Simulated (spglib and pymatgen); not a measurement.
CsVCuF6 in Imma

Space group Imma (No. 74); a = 7.234 Å, b = 7.620 Å, c = 10.713 Å, α = 90.00°, β = 90.00°, γ = 90.00°

| atom | site | symmetry | x | y | z |
|---|---|---|---|---|---|
| Cs | 4e | mm2 | 0.0000 | 0.2500 | 0.3784 |
| V | 4a | 2/m.. | 0.0000 | 0.0000 | 0.0000 |
| Cu | 4d | .2/m. | 0.2500 | 0.2500 | 0.7500 |
| F | 4e | mm2 | 0.0000 | 0.2500 | 0.0623 |
| F | 4e | mm2 | 0.0000 | 0.2500 | 0.6837 |
| F | 16j | 1 | 0.1929 | 0.5465 | 0.1218 |

### Question
What layers does a cut along (001) meet, and what is the surface unit cell?

### Answer
Surface mesh 7.234 Å × 7.620 Å, angle 90.0°, area 55.13 Å². The stacking repeats (up to a lateral shift) every 5.356 Å. Layers (atoms within 0.1 Å grouped), per mesh:

```tsv
layer	height (Å)	atoms	gap to next (Å)
1	0.00	Cu2	0.71
2	0.71	F	0.66
3	1.37	F4 Cs	0.64
4	2.01	F	0.67
5	2.68	V2	0.67
6	3.35	F	0.64
7	3.98	Cs F4	0.66
8	4.65	F	0.71
```

Coordinates from mp-1229021 of the Materials Project (computed, not measured). Worked out with spglib and pymatgen to 0.01 Å.
